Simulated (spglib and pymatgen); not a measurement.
# NaCr(SiO3)2 in C2/c

Space group C2/c (No. 15); a = 9.5856 Å, b = 8.7056 Å, c = 5.2823 Å, α = 90.00°, β = 107.83°, γ = 90.00°

```csv
atom,site,symmetry,x,y,z
Na,4e,2,0.0000,0.7021,0.2500
Cr,4e,2,0.0000,0.0920,0.2500
Si,8f,1,0.2067,0.4084,0.2633
O,8f,1,0.3537,0.0086,0.5130
O,8f,1,0.1392,0.2405,0.1943
O,8f,1,0.1141,0.0800,0.6379
```

Problem. Decompose the zone-centre vibrations into irreducible representations and say which are IR or Raman active.

Solution. Point group 2/m, 20 atoms in the primitive cell, 60 modes. Γ = 14Ag + 16Bg + 14Au + 16Bu. Acoustic: Au + 2Bu. IR active: 13Au + 14Bu. Raman active: 14Ag + 16Bg. Silent: none. (Labels as in phonopy's character tables, standard setting.)

Coordinates from mp-19367 of the Materials Project (computed, not measured). Analysis: spglib and pymatgen, 0.01 Å.
